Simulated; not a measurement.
# One base run on SrTe (Fm-3m, 2 atoms in the cell) and variants with one or two settings moved

```xyz
2
Lattice="0.0000 3.3854 3.3854 3.3854 0.0000 3.3854 3.3854 3.3854 0.0000" Properties=species:S:1:pos:R:3 pbc="T T T"
Sr     0.0000     0.0000     0.0000
Te     3.3854     3.3854     3.3854
```

Base run A: PBE, PAW files, self-consistent single point.

Its settings: kpoints.mp_grid.grid = 9 9 9; hamiltonian.xc = pbe; hamiltonian.pseudopotentials = {kind: paw} (the program's default PAW files); scf.occupations.method = fixed.

The starting cell comes from a database of computed structures (which also holds hypothetical and non-ambient phases and stackings), without a prior relaxation at this level. Its lattice was rescaled by a random factor within 2.5 % of one. Spin-orbit coupling is off. The program's pressure includes its estimate of the finite-basis (Pulay) stress.

ΔF is the free energy per atom less that of run A. A dash stands where there is no value to compare (another energy zero or no entropy term, no result, no spin, no clean gap, or a mesh too coarse for one). Absolute energies have different zeros for different potentials, functionals, Hubbard and dispersion terms and are not compared across them.

Run A gave: pressure (GPa) -0.71; gap on the mesh (eV) 1.868; k-points 35; valence electrons 26.

Runs:
- B: kpoints.mp_grid.grid: 9 9 9 → 6 6 6
- C: hamiltonian.xc: pbe → lda; hamiltonian.pseudopotentials: {kind: paw} (the program's default PAW files) → {kind: paw_fr}; magnetization.noncollinear: default → true; magnetization.spin_orbit: default → true [LDA (PW92) with spin-orbit coupling]
- D: kpoints.mp_grid.grid: 9 9 9 → 7 7 7
- E: scf.convergence.dr2_threshold: default (1e-07 eV) → 1e-12 eV
- F: 3 x 1 x 1 supercell, mesh divided to match; kpoints.mp_grid.grid: 9 9 9 → 3 9 9
- G: scf.mixing.algorithm: default (the program chose MSR1) → broyden
- H: scf.mixing.preconditioner: default (the program chose none) → none

Task: What does run C change against A?

Result: The pressure goes from -0.71 to -3.41 GPa and the gap on the mesh goes from 1.868 to 1.470 eV.

Task: What does run B change against A?

Result: The free energy stays essentially unchanged (within 1 meV/atom), the pressure stays at -0.71 GPa and the gap on the mesh goes from 1.868 to 1.836 eV.

Task: What does run D change against A?

Result: The free energy is nearly the same (within 1 meV/atom), the pressure stays at -0.71 GPa and the gap on the mesh goes from 1.868 to 1.888 eV.

```tsv
run	ΔF (meV/atom)	pressure (GPa)	gap on the mesh (eV)	k-points	valence electrons
A	0.00	-0.71	1.868	35	26
B	0.35	-0.71	1.836	16	26
C	–	-3.41	1.470	35	26
D	0.09	-0.71	1.888	20	26
E	0.00	-0.71	1.868	35	26
F	0.00	-0.71	1.868	31	78
G	0.00	-0.71	1.868	35	26
H	0.00	-0.71	1.868	35	26
```

Keys are those of the program.
